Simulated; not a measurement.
Subject: the energy of configuration A over configuration B. The value is E(A) − E(B).

Cell A: a stack of composition Sc2CO2 on the in-plane vectors of Sc (hcp, P6₃/mmc) (0001), but not a cut of that crystal, 5 atoms, hexagonal cell of 3.32 Å (9.5 Å²), symmetry P-3m1 within 0.02 Å, 4.1 Å thick under 16 Å of vacuum, so it may be strained; planes from bottom to top: O | Sc | C | Sc | O; foreign atoms: C bound to 6 Sc at 2.32 Å; two times O bound to 3 Sc at 2.06 Å; a model cell; spin state with PBE: run without spin, k-point mesh 16×16×1.
```yaml
crystal:
  lattice:
    - [3.31775, 0.00000, 0.00000]
    - [1.65887, 2.87325, 0.00000]
    - [0.00000, 0.00000, 19.99750]
  atoms:
    - { symbol: C, position: [0.00000, 0.00000, 0.50000] }
    - { symbol: Sc, position: [0.33333, 0.33333, 0.56581] }
    - { symbol: Sc, position: [0.66667, 0.66667, 0.43419] }
    - { symbol: O, position: [0.00000, 0.00000, 0.60308] }
    - { symbol: O, position: [0.00000, 0.00000, 0.39692] }
```

Cell B: a stack of composition Sc2CO2 on the in-plane vectors of Sc (hcp, P6₃/mmc) (0001), but not a cut of that crystal, 5 atoms, hexagonal cell of 3.32 Å (9.5 Å²), symmetry P-3m1 within 0.02 Å, 4.7 Å thick under 15 Å of vacuum, so it may be strained; planes from bottom to top: O | Sc | C | Sc | O; foreign atoms: C bound to 6 Sc at 2.52 Å; two times O bound to 3 Sc at 2.04 Å; a model cell; partly filled levels (a metallic host or states in the gap) with PBE; spin state with PBE: run without spin, k-point mesh 16×16×1.
```
Sc2CO2
1.0
    3.31775     0.00000     0.00000
    1.65887     2.87325     0.00000
    0.00000     0.00000    19.99750
C Sc O
1 2 2
Direct
  0.00000   0.00000   0.50000
  0.33333   0.33333   0.58188
  0.66667   0.66667   0.41812
  0.66667   0.66667   0.61711
  0.33333   0.33333   0.38289
```

Plane-wave PAW calculations with the program, its default PAW set, cutoff 420 eV, 500 eV for r2SCAN. The structures are at rest with PBE, within the held lattices; other levels are single points on them. Neutral cells; Fermi-Dirac smearing of at most 0.10 eV in the solids, energies taken to zero width. The lattices are those relaxed with PBE or held as stated, so at other levels the solids can be strained, which adds to the spread. A dispersion term (D3(BJ), or D4 for r2SCAN) was computed beside these levels and is taken off wherever the name lacks it. Nuclei at rest; no vibrational terms. Cells are local rest points, mostly with their start's symmetry. No correction for cell size. Cell A has symmetry P-3m1 within 0.02 Å and got no random move, so less symmetric positions, which may lie lower, weren't tried. Cell B has symmetry P-3m1 within 0.02 Å and got no random move, so less symmetric positions, which may lie lower, weren't tried.

**Question.** What value does PBE give?

**Answer.** -0.52 eV for A less B, so A lies lower.

**Question.** How does the value move with the functional?

**Answer.** 
| Level | value (eV) | less PBE |
|---|---|---|
| r2SCAN | -0.59 | -0.07 |

The levels shown span 0.07 eV, from r2SCAN (-0.59) to PBE (-0.52).
